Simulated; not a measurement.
# Debugging a many-body input for WS2 (Tungstenite)

A first try at the lowest exciton of WS2 (Tungstenite), what the program said, and an input that works.

Program: an electronic-structure code. Level of theory: Bethe-Salpeter equation with static RPA screening on PBE, plane waves, PAW. Results are calculated unless marked as measured.

The database entry behind the starting cell differs from later determinations by our own check (an axis about 1.4 % long against later determinations), so it need not match the best structure at ambient conditions.

### 1. Set-up

The structure is hexagonal, space group P6_3/mmc (No. 194). Conventional cell: a = 3.180 Å, b = 3.180 Å, c = 12.500 Å, α = 90.00°, β = 90.00°, γ = 120.00°. Nearest to W lie 6 S at 2.41 Å. Nearest to S lie 3 W at 2.41 Å. Farther neighbours and most contacts between anions are not listed.

The cell and positions come from the Crystallography Open Database and are kept as given unless a step says otherwise. Spin-orbit coupling is left out unless a step names it. The default PAW set here is soft_2. Its files were made with PBE.

### 2. First try

File input.yaml:

```yaml
crystal:
  lattice:
    - [3.18, 0.0, 0.0]
    - [-1.59, 2.753960784, 0.0]
    - [0.0, 0.0, 12.5]
  atoms:
    - { symbol: W, position: [0.3333333333, 0.6666666667, 0.25] }
    - { symbol: W, position: [0.6666666667, 0.3333333333, 0.75] }
    - { symbol: S, position: [0.3333333333, 0.6666666667, 0.625] }
    - { symbol: S, position: [0.6666666667, 0.3333333333, 0.125] }
    - { symbol: S, position: [0.3333333333, 0.6666666667, 0.875] }
    - { symbol: S, position: [0.6666666667, 0.3333333333, 0.375] }
kpoints:
  mp_grid: { grid: [6, 6, 2] }
hamiltonian:
  xc: pbe
scf:
  occupations: { method: fixed }
gw:
  n_empty_bands: 115
  ecut_chi: 60
  qp_bands: [v2, c2]
  qp_kpoints: []
  bse: { transition_bands: [v2, c2], scissors: -2.7 }
```

Started as:

```sh
$ dft run input.yaml --threads 3 --pin off --max-ram 64512MiB --backend cuda --events-out ev --progress --plain --runs-dir out --devices 1 --max-vram 24GiB  # rebuilt from the run's record
```

Numbers of over 12 decimals in the logs are rounded to 6 here.

Log:

```text
GPUs: using 1 of 1 available (devices: 1).
Engine: dft, x86_64-unknown-linux-gnu
Pseudopotentials: kind: paw
Pseudopotential: W, paw, valence charge 14, recommended cutoff 420 eV (normal), W.paw
Pseudopotential: S, paw, valence charge 6, recommended cutoff 420 eV (normal), S.paw
Functional definition: PBE
  parameter kappa = 0.804
  parameter beta = 0.066725
  exchange = pbe_x(kappa = kappa, mu = beta*pi^2/3)
  correlation = pbe_c(beta = beta)
device memory: the entry about to start is reckoned to put 1.1 GiB on a device that reports 67.0 GiB free (of which the cap on the GPU budget leaves the run 24.0 GiB)
GPU FFT provider: cuFFT
GPU libraries: cuBLAS 13.8.2, cuFFT 12.4.0, cuSOLVER 12.3.4
Crystal: 6 atoms, lattice volume = 109.470 Å³
Basis set: ecut = 420 eV, 2129 PW (Γ)
Bands: 32, of which v1, the nominal top of the filled ones, is band 26 counted from 1 (25 counted from 0)
Symmetry: 24 space group operations
Space group: P63/mmc (ITA 194), of the structure as read, at distance tolerance 4.8e-5 Å
k-points: 14 of 72
Non-local potential: W, projectors of the file, l = 0: 3, l = 1: 2, l = 2: 2, l = 3: 1
Non-local potential: S, projectors of the file, l = 0: 2, l = 1: 2, l = 2: 2
PAW form: soft (Blöchl's): semilocal exchange-correlation on the pseudo side does not see the compensation charge
PAW one-centre angular grid: W, 590 points (default); XC on 64 Gauss nodes
PAW one-centre angular grid: S, 110 points (default); XC on 64 Gauss nodes
Initial density: superposition of atomic densities (neutral atoms: chi_scale 0, normalization atom), corrected by the library's trained network
Initial wavefunctions: pseudopotential atomic-orbital guess
GPU buffer pool allocated for 51840 grid points (all kernels)
GPU transforms: local potential and band sums: pruned to the plane-wave sphere, on 24×24×90
Functional: x = pbe(κ = 0.804, μ = 0.219515), c = pbe(β = 0.066725)
SCF iter   1: F=—  HF=-24382.787099 eV  |F-HF|=—  |Δ(HF+E_count)|=         —  Δρ=5.12e-3  dr2=1.66e-2  ethr=1.77e-3  ⟨swp⟩=5.0  Hψ=1822  notcnv=0  defer=33
preconditioner: auto → Resta (q_TF=auto, 2.410 Å⁻¹)  ε∞=7.5  [insulator: Δε(μ)=1.041 eV  Ē_g=8.375 eV  n_scr=26 (ndim 8)  ℏωp=21.3 eV  f_vac=0.025  ε∞_Penn≈7.5]
SCF iter   2: F=—  HF=-24382.791492 eV  |F-HF|=—  |Δ(HF+E_count)|=   4.39e-3  Δρ=2.73e-3  dr2=2.14e-3  ethr=3.19e-5  ⟨swp⟩=2.1  Hψ=754  notcnv=0  defer=54
SCF iter   3: F=—  HF=-24382.795206 eV  |F-HF|=—  |Δ(HF+E_count)|=   3.71e-3  Δρ=1.19e-3  dr2=4.51e-4  ethr=4.11e-6  ⟨swp⟩=2.1  Hψ=674  notcnv=0  defer=54
SCF iter   4: F=—  HF=-24382.796136 eV  |F-HF|=—  |Δ(HF+E_count)|=   9.30e-4  Δρ=6.56e-5  dr2=5.11e-6  ethr=8.68e-7  ⟨swp⟩=2.0  Hψ=711  notcnv=0  defer=54
SCF iter   5: F=—  HF=-24382.796141 eV  |F-HF|=—  |Δ(HF+E_count)|=   4.87e-6  Δρ=1.33e-5  dr2=1.99e-7  ethr=9.83e-9  ⟨swp⟩=2.0  Hψ=748  notcnv=0  defer=8
SCF iter   6: F=-24382.796141 eV  HF=-24382.796141 eV  |F-HF|=1.17e-8  |Δ(HF+E_count)|=   6.12e-8  Δρ=4.36e-6  dr2=2.76e-8  ethr=1.92e-10  ⟨swp⟩=5.3  Hψ=1391  notcnv=0
SCF 1 converged in 6 iterations: F = -24382.796141 eV  dr2 = 2.76e-8
[...]
device memory: the entry about to start is reckoned to put 1.2 GiB (of the 1.3 GiB reckoned in all, the device holds 0.1 GiB already) on a device that reports 66.9 GiB free (of which the cap on the GPU budget leaves the run 23.9 GiB)
NSCF: frozen V_eff on 14 k-points, pencils in batches of 32, up to order 128
[...]
WARN: gw: not made: G₀W₀ refused: gw.bse.scissors = -2.7 eV closes the least direct gap, 1.737346 eV on the levels of the self-consistent loop at fractional k = (0.333333, 0.333333, 0.000000) (k-index 12, counted from 0). Give a shift above -1.736794 eV, or none. The gap that is left must also exceed the exciton binding energy, and this is tested only in the Bethe–Salpeter solve. The run goes on to what it still can, and will not end as completed
SCF converged after 6 iterations
Free energy (F): -24382.796141 eV
Harris-Foulkes:  -24382.796141 eV  (|F-HF|=1.17e-8)
Internal energy: -24382.796141 eV  (E = F + TS)
E sigma→0 (E₀):  -24382.796141 eV
Fermi energy:    11.265030 eV
--- Per-component energies (eV) ---
  E_band       = -395.988630
  E_kinetic    = 1332.635153
  E_local      = -3640.499129  (includes V_loc(G=0)·N_el)
  E_nonlocal   = 114.712486
  E_hartree    = 1448.762133
  E_xc         = -924.384668
  E_vxc        = -830.176343  (∫ρ·V_xc dr)
  E_paw        = -19526.258880  (= ΣΔE_a)
  E_vpaw       = -270.187352  (= ΣTr[D̂ρ^β])
  E_aug_tail   = -0.000119  (compensation charges beyond the density's cutoff)
  E_ewald      = -3187.763116
  E_smearing   = -0.000000  (= −TS)
  E_closure    = 0.000000  (closes the sum)
  Σ components = -24382.796141   (vs F -24382.796141, Δ=0.00e0)
--- Band table (eV; the first three rows and the last of 14) ---
  k-point 0: bands = [... 22 lower, 8.9990, 9.6943, 10.1732, 11.2650, 13.5108, 13.5108, 13.5186, 13.5186, ... 2 higher]
  k-point 1: bands = [... 22 lower, 8.9778, 8.9778, 10.9613, 10.9613, 13.5077, 13.5077, 13.5077, 13.5077, ... 2 higher]
  k-point 2: bands = [... 22 lower, 8.9492, 9.7774, 10.0915, 10.4572, 12.8394, 13.2618, 13.3693, 13.4536, ... 2 higher]
  k-point 13: bands = [... 22 lower, 8.2312, 8.2312, 10.6075, 10.6075, 12.4366, 12.4366, 13.9183, 13.9183, ... 2 higher]
```

The job ended after 7.5 s (1 × NVIDIA H100 80GB HBM3 (shared by 3 runs) with 3 threads of AMD EPYC 7R13 (Zen 3), shared host; peak memory 0.94 GiB).

Q: What is the fault?

The self-consistent loop converged; the step after it was not made. The program's words: G₀W₀ refused: gw.bse.scissors = -2.7 eV closes the least direct gap, 1.737346 eV on the levels of the self-consistent loop at fractional k = (0.333333, 0.333333, 0.000000) (k-index 12, counted from 0). Give a shift above -1.736794 eV, or none. The gap that is left must also exceed the exciton binding energy, and this is tested only in the Bethe–Salpeter solve

The fault: negative scissors that close the gap. A shift more negative than minus the least direct gap leaves transitions of zero or negative energy.

### 3. A better input

Optical absorption needs the electron-hole interaction, solved here in a basis of vertical transitions on the mesh. The screening is rebuilt for this mesh, statically, with 177 empty bands and 150 eV, which need not match the G0W0 run that gave the shift.

input.yaml, the sections that differ from step 2:

```yaml
kpoints:
  mp_grid: { grid: [9, 9, 2] }
gw:
  n_empty_bands: 177
  ecut_chi: 150
  qp_bands: [v1, c1]
  qp_kpoints: []
  bse:
    transition_bands: [v9, c6]
    qp_source: scissors
    spin: both
    broadening: 0.15
    e_max: 8
    de: 0.05
    n_excitons: 12
    scissors: 0.472
# crystal, hamiltonian, scf: as in step 2
```

Log:

```text
GPUs: using 1 of 1 available (devices: 1).
[...]
GPU FFT provider: cuFFT
GPU libraries: cuBLAS 13.8.2, cuFFT 12.4.0, cuSOLVER 12.3.4
Crystal: 6 atoms, lattice volume = 109.470 Å³
Basis set: ecut = 420 eV, 2129 PW (Γ)
Bands: 32, of which v1, the nominal top of the filled ones, is band 26 counted from 1 (25 counted from 0)
[... 1 set-up line left out ...]
[...]
k-points: 24 of 162
[...]
GPU buffer pool allocated for 51840 grid points (all kernels)
[...]
SCF iter   1: F=—  HF=-24382.790537 eV  |F-HF|=—  |Δ(HF+E_count)|=         —  Δρ=5.08e-3  dr2=1.59e-2  ethr=1.77e-3  ⟨swp⟩=5.0  Hψ=3113  notcnv=0  defer=64
[...]
SCF iter   6: F=-24382.799755 eV  HF=-24382.799755 eV  |F-HF|=1.25e-8  |Δ(HF+E_count)|=   5.06e-8  Δρ=4.62e-6  dr2=3.01e-8  ethr=1.92e-10  ⟨swp⟩=5.4  Hψ=2420  notcnv=0
SCF 1 converged in 6 iterations: F = -24382.799755 eV  dr2 = 3.01e-8
[...]
no quasiparticle row is asked (gw.qp_kpoints: []): no self-energy is formed
--- BSE, the full Hamiltonian: transition bands 18..32 (1-based), QP source scissors Δ = 0.4720 eV, η = 0.1500 eV ---
  direct gap over the transition bands E_g = 2.2109 eV
  independent-particle ε₂ (isotropic): the first peak in photon energy that reaches 0.5 of the largest value on the photon grid stands at 3.2000 eV
  singlet: D = 9270 transitions (at most N_k N_v N_c = 162·12·8), matrices of 57.30 MB by symmetry, their asymmetry as assembled 7.17e-13
    solver: dense (9270 poles)
    ε₂ (isotropic): the first peak in photon energy that reaches 0.5 of the largest value on the photon grid stands at 2.9500 eV
    lowest excitons Ω (binding E_g − Ω): Ω1 = 2.0493 eV (0.1616 eV) Ω2 = 2.0493 eV (0.1616 eV) Ω3 = 2.0493 eV (0.1616 eV)
  triplet (exchange-off; dark — its exciton energies are the physical product): D = 9270 transitions (at most N_k N_v N_c = 162·12·8), matrices of 57.30 MB by symmetry, their asymmetry as assembled 7.29e-13
    solver: dense (9270 poles)
[...]
[key lines of the parts left out:]
SCF converged after 6 iterations
Free energy (F): -24382.799755 eV
Fermi energy:    11.265540 eV
```

Run time: 63 s. Hardware: 1 × NVIDIA H100 80GB HBM3 (shared by 3 runs) with 3 threads; peak memory 2.4 GiB; 2.3 min of CPU time.

This step gave:

```yaml
rpa_eps_infinity_on_this_mesh_eigenvalues: 5.393, 13.27, 13.27
lowest_singlet_exciton: 2.049 eV
binding_of_the_lowest_state_below_the_direct_gap: 0.1616 eV
first_strong_exciton_over_a_fiftieth_of_the_strongest_listed: 2.049 eV
direct_gap_of_the_transition_levels: 2.211 eV
transitions_in_the_window: 9270
lowest_triplet_exciton: 2.030 eV
triplet_binding: 0.1809 eV
```

The binding is 0.92 times the screened Coulomb term of one mesh cell (0.18 eV), so it is not shown settled. The estimate is rough where screening is anisotropic.

The lowest singlet stands at 2.049 eV, 0.162 eV under the least direct gap on its mesh.

### 4. What came out

| Property | Result |
| --- | --- |
| first try | the many-body step was refused after 7.5 s |
| better run | lowest singlet 2.05 eV (9×9×2 mesh, bands v9 to c6, scissors 0.472 eV, screening to 150 eV, broadening 0.15 eV) |

In words: With a shift of +0.47 eV, taken from G0W0, the step runs. The lowest singlet lies at 2.049 eV, 0.162 eV below the direct gap of 2.211 eV and is bright. The many-body steps are scalar-relativistic: spin-orbit coupling is not in them.

[Paths, hosts, dates, memory and timing lines, banners, echoed tables and standing remarks are left out of the program output.]

[Logs are printed without paths, hosts, clocks, repeated set-up lines and the standing remarks that a program may print on its own settings, such as how far it seeks lower states.]

[Runs of the session that timed out or met a known fault of the program may be left out.]

[Cells called generated may have been cut or substituted from an entry of the Crystallography Open Database or the Materials Project.]

[Hosts, paths, dates, database ids (printed as entryN), source tags and the programs' standing remarks are cut or masked in the printed files.]
